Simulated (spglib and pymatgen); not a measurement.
An unreduced description of a crystal follows.

```
Al2CuIr
1.0
    2.53484    -4.02790     5.20305
    5.06969     0.00000     0.00000
    2.53484     4.02790     0.00000
Al Cu Ir
4 2 2
Direct
  0.85197   0.03251   0.33145
  0.18009   0.70439   0.15957
  0.18009   0.20439   0.15957
  0.50821   0.87627   0.98769
  0.68009   0.70439   0.65957
  0.68009   0.20439   0.65957
  0.99967   0.38481   0.47915
  0.36051   0.52397   0.83999
```

Question: Find the space group, the conventional cell and the occupied Wyckoff positions.

Answer: Orthorhombic, point group mmm, Pearson symbol oS16; the primitive cell holds 8 atoms. Sites, in one of the equivalent choices of origin:

Space group Cmme (No. 67); a = 5.0697 Å, b = 8.0558 Å, c = 5.2031 Å, α = β = γ = 90.00°

```csv
atom,site,symmetry,x,y,z
Al,4b,222,0.2500,0.5000,0.5000
Al,4g,mm2,0.0000,0.2500,0.1719
Cu,4a,222,0.2500,0.0000,0.0000
Ir,4g,mm2,0.0000,0.2500,0.6804
```

Coordinates from mp-1079890 of the Materials Project (computed, not measured). Analysis: spglib and pymatgen, 0.01 Å.
